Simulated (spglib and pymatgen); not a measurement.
## HoZnRh: one structure

```yaml
crystal:
  lattice:
    - [6.87569, 0.00000, 0.00000]
    - [0.00000, 3.98348, 0.00000]
    - [0.00000, 0.00000, 8.04238]
  atoms:
    - { symbol: Ho, position: [0.03920, 0.25000, 0.31638] }
    - { symbol: Ho, position: [0.96080, 0.75000, 0.68362] }
    - { symbol: Ho, position: [0.46080, 0.75000, 0.81638] }
    - { symbol: Ho, position: [0.53920, 0.25000, 0.18362] }
    - { symbol: Zn, position: [0.63610, 0.25000, 0.56311] }
    - { symbol: Zn, position: [0.36390, 0.75000, 0.43689] }
    - { symbol: Zn, position: [0.86390, 0.75000, 0.06311] }
    - { symbol: Zn, position: [0.13610, 0.25000, 0.93689] }
    - { symbol: Rh, position: [0.24513, 0.75000, 0.12419] }
    - { symbol: Rh, position: [0.75487, 0.25000, 0.87581] }
    - { symbol: Rh, position: [0.25487, 0.25000, 0.62419] }
    - { symbol: Rh, position: [0.74513, 0.75000, 0.37581] }
```

Question: Convert this structure to an XYZ file.

Answer: 
```xyz
12
Lattice="6.8757 0.0000 0.0000 0.0000 3.9835 0.0000 0.0000 0.0000 8.0424" Properties=species:S:1:pos:R:3 pbc="T T T"
Ho     0.2695     0.9959     2.5444
Ho     6.6062     2.9876     5.4979
Ho     3.1683     2.9876     6.5656
Ho     3.7074     0.9959     1.4767
Zn     4.3736     0.9959     4.5287
Zn     2.5021     2.9876     3.5136
Zn     5.9399     2.9876     0.5076
Zn     0.9358     0.9959     7.5348
Rh     1.6854     2.9876     0.9988
Rh     5.1903     0.9959     7.0436
Rh     1.7524     0.9959     5.0200
Rh     5.1233     2.9876     3.0224
```

Structure: Materials Project mp-13380, relaxed with DFT. By spglib and pymatgen, symprec 0.01 Å.
